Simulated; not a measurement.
Species: Li3, charge 0, multiplicity 2. It need not be the lowest isomer of its formula. 
Structure (B3LYP-D3(BJ)/def2-TZVP minimum search):
```
Li
Li 1 2.7852
Li 1 2.7852 2 75.11
```
Charge 0, spin multiplicity 2.

Basis-set convergence of Hartree-Fock and CCSD(T) correlation energies (hartree) with the program. Valence correlation only, unless marked. Open shells are spin-unrestricted. Spin-orbit coupling is left out. No relativistic terms.

The UHF reference is spin-contaminated (<S^2> 0.48 over the pure value in the largest basis). The T1 diagnostic of CCSD in the largest basis is 0.146, which is high, so the coupled-cluster rows are less sure than usual.

| basis | functions | E(HF) | E(corr, CCSD(T)) |
|---|---|---|---|
| def2-SVPD | 36 | -22.29662 | -0.02874 |
| def2-TZVPPD | 66 | -22.31883 | -0.03374 |
| def2-QZVPPD | 105 | -22.32178 | -0.03540 |

Extrapolating the two largest sets (X = 3 and 4) as X^-3: E(corr) = (64·(-0.03540) - 27·(-0.03374))/37 = -0.0366 Eh, an estimate of the basis-set limit. The largest set recovers 96.7 % of it, the smallest 78.5 %.
